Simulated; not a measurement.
This triplet is an excited state, 1.65 eV above the relaxed singlet at the level frozen-core CCSD(T)/cc-pVTZ // B3LYP-D3(BJ)/def2-TZVP.

Computed with B3LYP-D3(BJ)/def2-TZVP run with an electronic-structure code. No frequencies were computed at this level.

Input for the program:
```yaml
crystal:
  periodic: [false, false, false]
  atoms:
    - { symbol: C, position_ang: [-1.16184, 0.116473, -0.371036] }
    - { symbol: Ge, position_ang: [0.357734, -1.054375, 0.466106] }
    - { symbol: S, position_ang: [2.247448, -0.464338, -0.601343] }
    - { symbol: H, position_ang: [-2.111451, -0.247838, -0.003662] }
    - { symbol: H, position_ang: [-1.002231, 1.147033, -0.075782] }
    - { symbol: H, position_ang: [-1.092362, 0.004767, -1.445993] }
    - { symbol: H, position_ang: [2.762696, 0.498275, 0.18369] }
basis:
  gaussian: { orbitals: def2-tzvp }
hamiltonian:
  xc: b3lyp
  dispersion: d3bj
relax:
  max_steps: 150
magnetization:
  spin_polarized: true
  initial_magnetization: 2
```

Output:

```
Functional definition: B3LYP
1016 factors; their error is unknown
mean field evaluation 1: about -68449.1141 eV, gradient 4.1e1 eV
mean field evaluation 2: about -68437.6854 eV, gradient 5.6e1 eV
mean field evaluation 4: about -68456.7750 eV, gradient 5.3e0 eV
mean field evaluation 8: about -68456.9344 eV, gradient 1.6e-1 eV
mean field evaluation 16: about -68457.1602 eV, gradient 8.9e-4 eV
mean field -68457.16022144 eV, -2515.7542362080 hartree, gradient 3.5e-5 eV, S^2 2.005275; 0 other end points of the search recorded, 0 dependent functions left out
reference -68457.16045739 eV, -2515.7542448790 hartree; 30, 28 occupied and 110, 112 virtual orbitals, 1016 factors
relax step   1: F+E_penalty+E_count = -68457.43813021 eV  Δ(F+E_penalty+E_count) = +0.000e0 eV  max|allowed force component| = 6.085e-1 eV/Å  Δτ_max = 0.0000 Å  (33 SCF iters, accepted)
these checks for a lower state are left out or cut short: starts, cluster_reference, orbital_swaps, neighbouring_geometries, increment
1016 factors; their error is unknown
mean field -68457.16348165 eV, -2515.7543560187 hartree, gradient 2.6e-5 eV, S^2 2.004582; 0 other end points of the search recorded, 0 dependent functions left out
reference -68457.16371861 eV, -2515.7543647268 hartree; 30, 28 occupied and 110, 112 virtual orbitals, 1016 factors
relax step   2: F+E_penalty+E_count = -68457.43819760 eV  Δ(F+E_penalty+E_count) = -6.739e-5 eV  max|allowed force component| = 9.320e-1 eV/Å  Δτ_max = 0.1931 Å  (39 SCF iters, accepted)
these checks for a lower state are left out or cut short: starts, cluster_reference, orbital_swaps, neighbouring_geometries, increment
1016 factors; their error is unknown
mean field evaluation 32: about -68457.2191 eV, gradient 4.3e-4 eV
mean field -68457.21911933 eV, -2515.7564006657 hartree, gradient 2.6e-5 eV, S^2 2.004600; 0 other end points of the search recorded, 0 dependent functions left out
reference -68457.21935590 eV, -2515.7564093593 hartree; 30, 28 occupied and 110, 112 virtual orbitals, 1016 factors
relax step   3: F+E_penalty+E_count = -68457.49362806 eV  Δ(F+E_penalty+E_count) = -5.543e-2 eV  max|allowed force component| = 3.726e-1 eV/Å  Δτ_max = 0.1050 Å  (34 SCF iters, accepted)
these checks for a lower state are left out or cut short: starts, cluster_reference, orbital_swaps, neighbouring_geometries, increment
1016 factors; their error is unknown
mean field -68457.18996538 eV, -2515.7553292777 hartree, gradient 1.2e-5 eV, S^2 2.004047; 0 other end points of the search recorded, 0 dependent functions left out
reference -68457.19020264 eV, -2515.7553379969 hartree; 30, 28 occupied and 110, 112 virtual orbitals, 1016 factors
relax step   4: F+E_penalty+E_count = -68457.46268592 eV  Δ(F+E_penalty+E_count) = +3.094e-2 eV  max|allowed force component| = 6.759e-1 eV/Å  Δτ_max = 0.1537 Å  (34 SCF iters, rejected (line search))
these checks for a lower state are left out or cut short: starts, cluster_reference, orbital_swaps, neighbouring_geometries, increment
1016 factors; their error is unknown
mean field -68457.23091830 eV, -2515.7568342699 hartree, gradient 2.5e-5 eV, S^2 2.004358; 0 other end points of the search recorded, 0 dependent functions left out
reference -68457.23115507 eV, -2515.7568429710 hartree; 30, 28 occupied and 110, 112 virtual orbitals, 1016 factors
relax step   5: F+E_penalty+E_count = -68457.50433756 eV  Δ(F+E_penalty+E_count) = -1.071e-2 eV  max|allowed force component| = 7.198e-2 eV/Å  Δτ_max = 0.0482 Å  (35 SCF iters, accepted)
these checks for a lower state are left out or cut short: starts, cluster_reference, orbital_swaps, neighbouring_geometries, increment
1016 factors; their error is unknown
mean field -68457.23172021 eV, -2515.7568637394 hartree, gradient 1.2e-5 eV, S^2 2.004348; 0 other end points of the search recorded, 0 dependent functions left out
reference -68457.23195687 eV, -2515.7568724367 hartree; 30, 28 occupied and 110, 112 virtual orbitals, 1016 factors
relax step   6: F+E_penalty+E_count = -68457.50482786 eV  Δ(F+E_penalty+E_count) = -4.903e-4 eV  max|allowed force component| = 1.864e-2 eV/Å  Δτ_max = 0.0081 Å  (36 SCF iters, accepted)
these checks for a lower state are left out or cut short: starts, cluster_reference, orbital_swaps, neighbouring_geometries, increment
1016 factors; their error is unknown
mean field -68457.23190466 eV, -2515.7568705180 hartree, gradient 9.8e-6 eV, S^2 2.004346; 0 other end points of the search recorded, 0 dependent functions left out
reference -68457.23214126 eV, -2515.7568792129 hartree; 30, 28 occupied and 110, 112 virtual orbitals, 1016 factors
relax step   7: F+E_penalty+E_count = -68457.50487070 eV  Δ(F+E_penalty+E_count) = -4.284e-5 eV  max|allowed force component| = 5.564e-3 eV/Å  Δτ_max = 0.0063 Å  (29 SCF iters, accepted)
1016 factors; their error is unknown
mean field evaluation 64: about -68457.2319 eV, gradient 1.1e-5 eV
mean field -68457.23190466 eV, -2515.7568705180 hartree, gradient 1.1e-5 eV, S^2 2.004346; 1 other end points of the search recorded, 0 dependent functions left out
reference -68457.23214126 eV, -2515.7568792129 hartree; 30, 28 occupied and 110, 112 virtual orbitals, 1016 factors
Total energy: -68457.50510730 eV, -2515.7669105298 hartree
Atom 0 at    -1.191700     0.115493    -0.381900 Å, force     0.004886     0.003279    -0.005564 eV/Å
Atom 1 at     0.380178    -0.945859     0.330051 Å, force     0.002103    -0.000737     0.000302 eV/Å
Atom 2 at     2.373111    -0.480411    -0.591848 Å, force    -0.002222    -0.001257    -0.001030 eV/Å
Atom 3 at    -2.095577    -0.259014     0.092420 Å, force    -0.002484    -0.000229     0.000858 eV/Å
Atom 4 at    -1.031613     1.162972    -0.134393 Å, force    -0.001733     0.000044     0.002268 eV/Å
Atom 5 at    -1.231836    -0.033504    -1.458953 Å, force    -0.001246    -0.002093     0.001700 eV/Å
Atom 6 at     2.797431     0.440319     0.296603 Å, force     0.000696     0.000992     0.001466 eV/Å
Dipole moment:    -0.274019     0.209070     0.095814 e Å
```

Cost: roughly 40 core-seconds.
